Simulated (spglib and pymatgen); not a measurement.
Space group P4₂/mnm (No. 136); a = b = 4.597 Å, c = 8.873 Å, α = β = γ = 90.00°

```
atom  site  symmetry       x       y       z
----  ----  --------  ------  ------  ------
Li      2b      m.mm  0.0000  0.0000  0.5000
Cu      4e      2.mm  0.0000  0.0000  0.1681
F       4f      m.2m  0.1915  0.1915  0.0000
F       8j       ..m  0.1976  0.1976  0.3282
```

In the conventional cell, repeated periodically, the Cu atom at (0.0000, 0.0000, 0.1681) of the first cell is removed; no atom relaxes.

Task: What space group results, and how do the sites split?

Result: Orthorhombic, point group mm2 (order 4, from 16), Pearson symbol oS34. Sites in one of the equivalent settings:

Space group Cmm2 (No. 35); a = 6.5009 Å, b = 6.5009 Å, c = 8.8728 Å, α = 90.00°, β = 90.00°, γ = 90.00°

```
atom  site  symmetry       x       y       z
----  ----  --------  ------  ------  ------
Li      2b       mm2  0.0000  0.5000  0.0000
Li      2a       mm2  0.5000  0.5000  0.5000
Cu      2b       mm2  0.0000  0.5000  0.6681
Cu      2b       mm2  0.0000  0.5000  0.3319
Cu      2a       mm2  0.0000  0.0000  0.8319
F       4d       .m.  0.1915  0.5000  0.5000
F       4e       m..  0.0000  0.1915  0.0000
F       4d       .m.  0.3024  0.0000  0.8282
F       4d       .m.  0.3024  0.0000  0.1718
F       4e       m..  0.0000  0.1976  0.3282
F       4e       m..  0.0000  0.1976  0.6718
```

Coordinates from mp-758265 of the Materials Project (computed, not measured). Worked out with spglib and pymatgen to 0.01 Å.
